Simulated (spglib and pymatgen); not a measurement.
Space group Cmmm (No. 65); a = 3.536 Å, b = 3.912 Å, c = 4.054 Å, α = 90.00°, β = 90.00°, γ = 90.00°

| atom | site | symmetry | x | y | z |
|---|---|---|---|---|---|
| Al | 2a | mmm | 0.0000 | 0.0000 | 0.0000 |
| V | 2c | mmm | 0.0000 | 0.5000 | 0.5000 |

Generate every atomic position in the conventional cell.

4 atoms, in fractional coordinates:

```csv
atom,x,y,z
Al,0.0000,0.0000,0.0000
Al,0.5000,0.5000,0.0000
V,0.0000,0.5000,0.5000
V,0.5000,0.0000,0.5000
```

Structure: Materials Project mp-1228001, relaxed with DFT. By spglib and pymatgen, symprec 0.01 Å.
